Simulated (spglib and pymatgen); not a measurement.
## Cs2KPrCl6 in Fm-3m

Space group Fm-3m (No. 225); a = 11.5773 Å, b = 11.5773 Å, c = 11.5773 Å, α = 90.00°, β = 90.00°, γ = 90.00°

```csv
atom,site,symmetry,x,y,z
K,4b,m-3m,0.5000,0.5000,0.5000
Cs,8c,-43m,0.2500,0.2500,0.2500
Pr,4a,m-3m,0.0000,0.0000,0.0000
Cl,24e,4m.m,0.0000,0.0000,0.2379
```

Problem. Do the factor-group analysis of the Γ-point phonons.

Solution. Point group m-3m, 10 atoms in the primitive cell, 30 modes. Γ = A1g + Eg + T1g + 2T2g + 5T1u + T2u. Acoustic: T1u. IR active: 4T1u. Raman active: A1g + Eg + 2T2g. Silent: T1g + T2u. (Labels as in phonopy's character tables, standard setting.)

Structure: Materials Project mp-1112721, relaxed with DFT. (spglib and pymatgen; tolerance 0.01 Å.)
